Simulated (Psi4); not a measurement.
C$_{4}$H$_{2}$F$_{3}$O$_{2}$, doublet, geometry from GFN2-xTB. Base run: CAM-B3LYP/STO-3G (Psi4 1.11).

Geometry (Å):
```xyz
11

O      2.6435    -1.4193     0.5302
C      2.0382    -0.4691     0.2540
C      1.4355     0.6676    -0.0697
C      0.0583     0.8942    -0.2159
O     -0.4902     2.0974    -0.5535
C     -0.9501    -0.1833    -0.0177
F     -1.8472     0.1012     0.9447
F     -1.6749    -0.4414    -1.1237
F     -0.3691    -1.3426     0.3335
H      2.1046     1.5024    -0.2334
H      0.1974     2.7621    -0.6747
```
Charge 0, spin multiplicity 2.
Orbitals are unrestricted.
All else is at Psi4's defaults (density fitting).

Variants of this job, named by their change:

| change | E (Eh) | SCF-reference dipole (D) | SCF-reference <S^2> | core-seconds (rough) |
|---|---|---|---|---|
| base | -594.87892 | 2.75 | 0.779 | 20 |
| functional = b3lyp5 | -594.84612 | 2.65 | 0.765 | 10 |
| functional = m06-l | -595.10491 | 2.72 | 0.756 | 20 |
| functional = pbe | -594.53477 | 2.40 | 0.754 | 10 |
| functional = wb97m-v | -595.17933 | 2.70 | 0.775 | 200 |
| functional = blyp | -594.92964 | 2.35 | 0.755 | 10 |
| functional = tpss | -595.29042 | 2.39 | 0.757 | 20 |
| functional = bhhlyp | -594.93502 | 2.93 | 0.797 | 10 |
| functional = wb97x | -595.08249 | 2.75 | 0.784 | 10 |
| functional = scan | -595.05303 | 2.63 | 0.762 | 20 |
| functional = pbe0-dh | -594.48098 | - | 0.799 | 20 |
| functional = pbe0 | -594.62758 | 2.73 | 0.769 | 10 |
| functional = bp86 | -595.13605 | 2.39 | 0.754 | 10 |

Absolute energies of different levels of theory aren't comparable as measures of quality.

Open shells are given as the SCF converged; they aren't shown to be the lowest states, and a large step between rows can be another state.
